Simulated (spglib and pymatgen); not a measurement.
The cell below is in an arbitrary setting: basis, origin, orientation and order of atoms are not standard.

```
CELL_PARAMETERS angstrom
     10.26135     0.00000     5.89491
      5.13068    -8.88659     0.00000
      0.00000     0.00000    -5.89491
ATOMIC_POSITIONS crystal
  Al 0.72130 0.37344 0.36743
  Al 0.38796 0.04010 0.53409
  La 0.68637 0.94591 0.25036
  La 0.81549 0.57765 0.87948
  La 0.42289 0.46763 0.48688
  La 0.18375 0.33851 0.74774
  La 0.29377 0.83589 0.85776
  La 0.92551 0.07503 0.98950
  Ni 0.05463 0.70677 0.35788
  Ni 0.05463 0.70677 0.85788
  S  0.15767 0.11776 0.45011
  S  0.38796 0.04010 0.15821
  S  0.72130 0.37344 0.99155
  S  0.95159 0.29578 0.74403
  S  0.91094 0.63012 0.46484
  S  0.97798 0.92711 0.53188
  S  0.64364 0.22080 0.43608
  S  0.83429 0.85046 0.88819
  S  0.19832 0.78342 0.25222
  S  0.13128 0.48643 0.18518
  S  0.46562 0.19274 0.75806
  S  0.54060 0.80981 0.83304
  S  0.27497 0.56308 0.82887
  S  0.56866 0.60373 0.36110
```

**Question.** Determine the space group and list the independent atoms.

**Answer.** Hexagonal, point group 6, Pearson symbol hP24; the primitive cell holds 24 atoms. Sites, in one of the equivalent choices of origin:

Space group P6₃ (No. 173); a = b = 10.261 Å, c = 5.895 Å, α = β = 90.00°, γ = 120.00°

```csv
atom,site,symmetry,x,y,z
La,6c,1,0.3683,0.2391,0.2387
Al,2b,3..,0.3333,0.6667,0.1566
Ni,2a,3..,0.0000,0.0000,0.4995
S,6c,1,0.0766,0.2203,0.2488
S,6c,1,0.1030,0.5890,0.0103
S,2b,3..,0.6667,0.3333,0.0325
```

The structure is the DFT-relaxed one (GGA, GGA+U or r2SCAN) of Materials Project entry mp-1191776. By spglib and pymatgen, symprec 0.01 Å.
